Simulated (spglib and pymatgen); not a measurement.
**Lu(TiGa2)2 in I4/mmm**

Space group I4/mmm (No. 139); a = 6.6492 Å, b = 6.6492 Å, c = 5.4271 Å, α = 90.00°, β = 90.00°, γ = 90.00°

```json
[
 {"atom": "Lu", "site": "2a", "symmetry": "4/mmm", "x": "0.0000", "y": "0.0000", "z": "0.0000"},
 {"atom": "Ti", "site": "4d", "symmetry": "-4m2", "x": "0.0000", "y": "0.5000", "z": "0.2500"},
 {"atom": "Ga", "site": "8h", "symmetry": "m.2m", "x": "0.3028", "y": "0.3028", "z": "0.0000"}
]
```

### Question
Do the factor-group analysis of the Γ-point phonons.

### Answer
Point group 4/mmm, 7 atoms in the primitive cell, 21 modes. Γ = A1g + A2g + 2B1g + B2g + 2Eg + 3A2u + B1u + 4Eu. Acoustic: A2u + Eu. IR active: 2A2u + 3Eu. Raman active: A1g + 2B1g + B2g + 2Eg. Silent: A2g + B1u. (Labels as in phonopy's character tables, standard setting.)

The structure is the DFT-relaxed one (GGA, GGA+U or r2SCAN) of Materials Project entry mp-1025335. By spglib and pymatgen, symprec 0.01 Å.
